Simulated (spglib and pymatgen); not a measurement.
Space group Fd-3m, origin choice 1 (No. 227); a = b = c = 7.948 Å, α = β = γ = 90.00°

| atom | site | symmetry | x | y | z |
|---|---|---|---|---|---|
| Ce | 8b | -43m | 0.5000 | 0.5000 | 0.5000 |
| Al | 16c | .-3m | 0.1250 | 0.1250 | 0.1250 |

In the conventional cell, repeated periodically, the Ce atom at (0.5000, 0.5000, 0.5000) of the first cell is replaced by Sc; no atom relaxes.

Q: Give the symmetry of the changed crystal and its independent sites.

A: Cubic, point group -43m (order 24, from 48), Pearson symbol cP24. (No energy is implied.) Sites in one of the equivalent settings:

Space group P-43m (No. 215); a = b = c = 7.9475 Å, α = β = γ = 90.00°

```csv
atom,site,symmetry,x,y,z
Ce,3d,-42.m,0.0000,0.0000,0.5000
Ce,4e,.3m,0.7500,0.7500,0.7500
Al,4e,.3m,0.1250,0.1250,0.1250
Al,12i,..m,0.1250,0.3750,0.3750
Sc,1b,-43m,0.5000,0.5000,0.5000
```

Structure: Materials Project mp-2088, relaxed with DFT. By spglib and pymatgen, symprec 0.01 Å.
